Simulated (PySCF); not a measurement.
Gas-phase reaction: FO = F + O

Computed with PySCF (xtb for GFN2) and rigid-rotor harmonic-oscillator thermochemistry at 1 bar. Table values come from the NASA 1993 polynomials. † marks an energy on the PBE0/def2-TZVP geometry and frequencies; other levels use their own. Open shells (unrestricted): FO (multiplicity 2), F (multiplicity 2), O (multiplicity 3). GFN2 has no spin-polarisation term. Spin-orbit splitting is ignored; it lowers the true energy and changes the entropy of FO, F, O. The table's entry may be an old estimate for FO (not checked at source).

PBE0/def2-QZVP† gives ΔH°(298 K) = 223.5 kJ.

Problem. What does GFN2-xTB give, and where does the table lie?

Solution. GFN2-xTB: 483.6 kJ. Table: 219.8 kJ.
